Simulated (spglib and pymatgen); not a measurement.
## Rb$_{2}$Zr(IO$_{3}$)$_{6}$: a form to analyse

A powder of Rb2Zr(IO3)6 is trigonal.

Simulated powder pattern, Co Kα, λ = 1.79026 Å (kinematic, ideal powder, no thermal factors, no anomalous dispersion; the 18 strongest lines at most, above 1 %, up to 2θ = 90°):

```
2θ (°)  I/Imax (%)
------  ----------
20.11          9.9
26.68           24
28.06           56
30.28           63
31.64          100
32.00           10
37.68           40
44.36           21
48.23          9.1
51.71           11
54.65           19
54.89           16
55.66           15
57.18           21
58.01          9.7
65.87          9.4
66.07          7.1
70.32          8.7
```

### Question
Assign Miller indices and find the cell.

### Answer
Centring R, a = b = 11.873 Å, c = 11.826 Å, α = β = 90.00°, γ = 120.00°. Lines: 20.11° (0 1 -1 2), 26.68° (2 0 -2 2), 28.06° (3 -1 -2 1)+(2 1 -3 1), 30.28° (3 0 -3 0), 31.64° (1 1 -2 3)+(2 -1 -1 3), 32.00° (1 2 -3 2)+(3 -2 -1 2), 37.68° (4 -3 -1 1)+(1 3 -4 1), 44.36° (4 -2 -2 3)+(2 2 -4 3), 48.23° (2 3 -5 2)+(5 -3 -2 2), 51.71° (4 -3 -1 4)+(1 3 -4 4), 54.65° (1 4 -5 3)+(4 1 -5 3), 54.89° (5 0 -5 2), 55.66° (6 -4 -2 1)+(2 4 -6 1), 57.18° (2 -1 -1 6)+(1 1 -2 6), 58.01° (4 2 -6 2)+(6 -2 -4 2), 65.87° (2 5 -7 0)+(5 2 -7 0), 66.07° (2 2 -4 6)+(4 -2 -2 6), 70.32° (1 6 -7 1)+(7 -6 -1 1). The structure behind the pattern has space group R-3, hexagonal axes (No. 148); the lines alone need not fix it.

Structure: Materials Project mp-560365, relaxed with DFT. (spglib and pymatgen; tolerance 0.01 Å.)
